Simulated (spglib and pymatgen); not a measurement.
ZrTiB₄: a form to analyse

An unreduced description of a crystal follows.

```
ZrTiB4
1.0
   -2.49749     5.92577    -3.79543
   -3.09972    -1.51037    -4.10938
   -0.02618    -5.14466     5.41195
B Ti Zr
8 2 2
Direct
  0.94127   0.52638   0.21964
  0.44127   0.02638   0.71964
  0.94127   0.85972   0.21964
  0.67484   0.12615   0.48607
  0.44127   0.35972   0.71964
  0.17484   0.62615   0.98607
  0.67484   0.79281   0.48607
  0.17484   0.29281   0.98607
  0.05805   0.07626   0.10285
  0.55805   0.57626   0.60285
  0.30805   0.82626   0.85285
  0.80805   0.32626   0.35285
```

Q: Determine the space group and list the independent atoms.

A: Hexagonal, point group 6/mmm, Pearson symbol hP6; the primitive cell holds 6 atoms. Sites, in one of the equivalent choices of origin:

Space group P6/mmm (No. 191); a = 3.097 Å, b = 3.097 Å, c = 6.795 Å, α = 90.00°, β = 90.00°, γ = 120.00°

| atom | site | symmetry | x | y | z |
|---|---|---|---|---|---|
| Zr | 1b | 6/mmm | 0.0000 | 0.0000 | 0.5000 |
| Ti | 1a | 6/mmm | 0.0000 | 0.0000 | 0.0000 |
| B | 4h | 3m. | 0.3333 | 0.6667 | 0.2336 |

The structure is the DFT-relaxed one (GGA, GGA+U or r2SCAN) of Materials Project entry mp-1215178. (spglib and pymatgen; tolerance 0.01 Å.)
